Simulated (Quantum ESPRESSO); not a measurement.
Quick settings and what they miss: LaMg (P1, 2 atoms in the cell)

Self-consistent single point.

```
LaMg
1.0
    3.97752     0.00000     0.00000
    0.00000     3.97752     0.00000
    0.00000     0.00000     3.97752
La Mg
1 1
Direct
  0.49125   0.51439   0.52169
  0.00875   0.98561   0.97831
```

Method of the run: LDA (PZ), GBRV 1.5 ultrasoft (LDA) pseudopotentials (plane waves; Quantum ESPRESSO 7.5).

Base settings: ecutwfc = 40 Ry; ecutrho = 200 Ry; occupations = smearing; smearing = marzari-vanderbilt; degauss = 0.019992 Ry; potentials = {La: la_lda_v1.uspp.F.UPF, Mg: mg_lda_v1.4.uspp.F.UPF}; K_POINTS = automatic 7 7 7 1 1 1; conv_thr = 1e-09 Ry; mixing_beta = 0.3.

Tight run (finer mesh or higher cutoff; not a proven limit): ecutwfc: 40 Ry → 56 Ry; ecutrho: 200 Ry → 280 Ry; conv_thr: 1e-09 Ry → 7.3e-11 Ry; K_POINTS: automatic 7 7 7 1 1 1 → automatic 10 10 10 1 1 1. It gave Fermi level (on the code's own zero) 8.15 eV; pressure -2.58 GPa; largest force (vector length) 0.572 eV/Å.

Quick runs, as changes from the base:
- A: ecutwfc: 40 Ry → 24 Ry; ecutrho: 200 Ry → 120 Ry; degauss: 0.019992 Ry → 0.0099958 Ry; conv_thr: 1e-09 Ry → 7.3e-06 Ry; K_POINTS: automatic 7 7 7 1 1 1 → automatic 1 1 1 1 1 1
- B: ecutwfc: 40 Ry → 20 Ry; ecutrho: 200 Ry → 100 Ry; pseudopotentials: {La: la_lda_v1.uspp.F.UPF, Mg: mg_lda_v1.4.uspp.F.UPF} → {La: la_pbesol_v1.uspp.F.UPF, Mg: mg_pbesol_v1.4.uspp.F.UPF}; K_POINTS: automatic 7 7 7 1 1 1 → automatic 8 8 8 1 1 1 [PBEsol]
- C: ecutwfc: 40 Ry → 24 Ry; ecutrho: 200 Ry → 120 Ry; K_POINTS: automatic 7 7 7 1 1 1 → automatic 3 3 3 1 1 1
- D: ecutwfc: 40 Ry → 28 Ry; ecutrho: 200 Ry → 140 Ry; pseudopotentials: {La: la_lda_v1.uspp.F.UPF, Mg: mg_lda_v1.4.uspp.F.UPF} → {La: la_pbesol_v1.uspp.F.UPF, Mg: mg_pbesol_v1.4.uspp.F.UPF}; K_POINTS: automatic 7 7 7 1 1 1 → automatic 4 4 4 1 1 1 [PBEsol]
- E: ecutwfc: 40 Ry → 24 Ry; ecutrho: 200 Ry → 120 Ry; smearing: marzari-vanderbilt → methfessel-paxton; degauss: 0.019992 Ry → 0.0099958 Ry; K_POINTS: automatic 7 7 7 1 1 1 → automatic 6 6 6 1 1 1

Energies are extrapolated to zero smearing width, which holds to low order in the width alone (under cold and Methfessel-Paxton smearing the free energy itself is taken).

Dashes: pressure of A, not trusted under this conv_thr with d or f elements; energy of B, D, another energy zero.

† marks runs with another functional, U, potentials or spin treatment: their distance from the tight run is not a convergence error alone.

The count of work is k-points × plane waves × bands × iterations; it is no time. 

The starting cell comes from a database of computed structures (which also holds hypothetical and non-ambient phases and stackings), without a prior relaxation at this level. Its atoms were displaced at random from the sites of space group no. 221.

| run | energy less tight (meV/atom) | pressure less tight (GPa) | largest miss in a force vector (eV/Å) | count of work / tight |
|---|---|---|---|---|
| A | 529.0 | – | 0.208 | 0.00055 |
| B† | – | -71.98 | 0.047 | 0.091 |
| C | 914.6 | -21.20 | 0.029 | 0.0065 |
| D† | – | -4.59 | 0.028 | 0.019 |
| E | 754.4 | -22.96 | 0.013 | 0.051 |

Among the runs at the tight run's level, the energy misses run from 529.0 to 914.6 meV/atom.
